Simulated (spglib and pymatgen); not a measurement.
Space group P4₂/mnm (No. 136); a = b = 7.098 Å, c = 3.539 Å, α = β = γ = 90.00°

| atom | site | symmetry | x | y | z |
|---|---|---|---|---|---|
| Yb | 2b | m.mm | 0.0000 | 0.0000 | 0.5000 |
| Ni | 8i | m.. | 0.0814 | 0.3323 | 0.0000 |
| P | 4g | m.2m | 0.2770 | 0.2770 | 0.5000 |

In the conventional cell, repeated periodically, the Yb atom at (0.0000, 0.0000, 0.5000) of the first cell is replaced by Sc; no atom relaxes.

Problem. Which space group has the crystal after this change?

Solution. Orthorhombic, point group mmm (order 8, from 16), Pearson symbol oS28. Sites in one of the equivalent settings:

Space group Cmmm (No. 65); a = b = 10.0384 Å, c = 3.5390 Å, α = β = γ = 90.00°

```csv
atom,site,symmetry,x,y,z
Yb,2b,mmm,0.0000,0.5000,0.0000
Sc,2d,mmm,0.5000,0.5000,0.5000
Ni,8q,..m,0.2931,0.1255,0.5000
Ni,8p,..m,0.1255,0.2069,0.0000
P,4g,2mm,0.2230,0.0000,0.0000
P,4j,m2m,0.5000,0.2230,0.5000
```

Coordinates from mp-16066 of the Materials Project (computed, not measured). Analysis: spglib and pymatgen, 0.01 Å.
